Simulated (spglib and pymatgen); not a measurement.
Ba$_{4}$Bi(PbO$_{4}$)$_{3}$ structure problem

Ba₄Bi(PbO₄)₃: monoclinic, a = 6.2239 Å, b = 6.1562 Å, c = 8.7129 Å, α = 90.00°, β = 90.02°, γ = 90.00°.

Question: Give the spacings of the planes (1 3 -1) and (0 -1 3) and the angle between them.

Answer: d(1 3 -1) = 1.902 Å, d(0 -1 3) = 2.627 Å, angle between normals 126.4°; both lie in the zone [8 -3 -1].

Question: Give the spacings of the planes (2 2 -1) and (3 -1 2) and the angle between them.

Answer: d(2 2 -1) = 2.123 Å, d(3 -1 2) = 1.792 Å, angle between normals 73.2°; both lie in the zone [3 -7 -8].

Question: Compute d for (1 1 -2) and (213) and their interplanar angle.

Answer: d(1 1 -2) = 3.088 Å, d(213) = 2.007 Å, angle between normals 90.4°; both lie in the zone [5 -7 -1].

The structure is the DFT-relaxed one (GGA, GGA+U or r2SCAN) of Materials Project entry mp-1228450. (spglib and pymatgen; tolerance 0.01 Å.)
